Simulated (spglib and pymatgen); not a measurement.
# MgH2O2 in C2

Space group C2 (No. 5); a = 5.515 Å, b = 3.170 Å, c = 4.890 Å, α = 90.00°, β = 94.95°, γ = 90.00°

```csv
atom,site,symmetry,x,y,z
Mg,2a,2,0.0000,0.0305,0.0000
H,4c,1,0.3027,0.1097,0.5925
O,4c,1,0.1874,0.5287,0.2154
```

**Question.** List all atoms of the conventional cell.

**Answer.** 10 atoms, in fractional coordinates:

```tsv
atom	x	y	z
Mg	0.0000	0.0305	0.0000
Mg	0.5000	0.5305	0.0000
H	0.1973	0.6097	0.4075
H	0.3027	0.1097	0.5925
H	0.6973	0.1097	0.4075
H	0.8027	0.6097	0.5925
O	0.1874	0.5287	0.2154
O	0.3126	0.0287	0.7846
O	0.6874	0.0287	0.2154
O	0.8126	0.5287	0.7846
```

Coordinates from mp-626143 of the Materials Project (computed, not measured). Worked out with spglib and pymatgen to 0.01 Å.
